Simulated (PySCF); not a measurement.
Bonds broken one at a time in the series Al SiH3-H. Isolated molecules, 0 K electronic values unless said otherwise. Strings in code marks are SMILES.

Level of theory: PBE-D3(BJ)/def2-TZVP // PBE0-D4/def2-TZVP (PySCF 2.14.0). 

```json
[
 {"species": "radical fragment (`[SiH3]`)", "dipole moment (D)": "___"},
 {"species": "radical fragment (`[SiH3][Al][SiH3]`)", "dipole moment (D)": "0.64"},
 {"species": "whole molecule (`[SiH3][AlH][SiH3]`)", "dipole moment (D)": "0.29"},
 {"species": "whole molecule (`[AlH2][SiH3]`)", "dipole moment (D)": "0.21"},
 {"species": "radical fragment (`[AlH2]`)", "dipole moment (D)": "0.39"},
 {"species": "whole molecule (`[AlH3]`)", "dipole moment (D)": "0.00"}
]
```

What belongs in the gaps?


- radical fragment (`[SiH3]`), dipole moment (D): 0.03
